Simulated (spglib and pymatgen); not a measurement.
Film: Sm3HoS4, R-3m, hexagonal axes (No. 166), a = b = 3.9613 Å, c = 39.1003 Å, α = β = 90.00°, γ = 120.00°.

Substrate: SrTiO3, Pm-3m (No. 221), a = b = c = 3.9127 Å, α = β = γ = 90.00°; face (111).

Q: How well do low-index faces of Sm3HoS4 match SrTiO3 (111)? Give a small common cell within about 3 % in length and 1 % in angle.

A: Several could match; the one computed here: lattice matching after Zur and McGill, cells up to 250 Å², about 3 % in length and 1 % in angle, strain as put on the film; geometry alone, chemistry at the interface ignored.

| film face | film meshes | substrate meshes | area (Å²) | side 1 (Å) | side 2 (Å) | angle (°) | strain 1 (%) | strain 2 (%) |
|---|---|---|---|---|---|---|---|---|
| (001) | 13 | 7 | 185.6 | 14.64 | 14.64 | 60.0 | +2.5 | +2.5 |
| (100) | none | – | – | – | – | – | – | – |
| (110) | none | – | – | – | – | – | – | – |
| (012) | none | – | – | – | – | – | – | – |

SrTiO3: Structure: Materials Project mp-5229, relaxed with DFT.

Coordinates from mp-1219190 of the Materials Project (computed, not measured). Analysis: spglib and pymatgen, 0.01 Å.
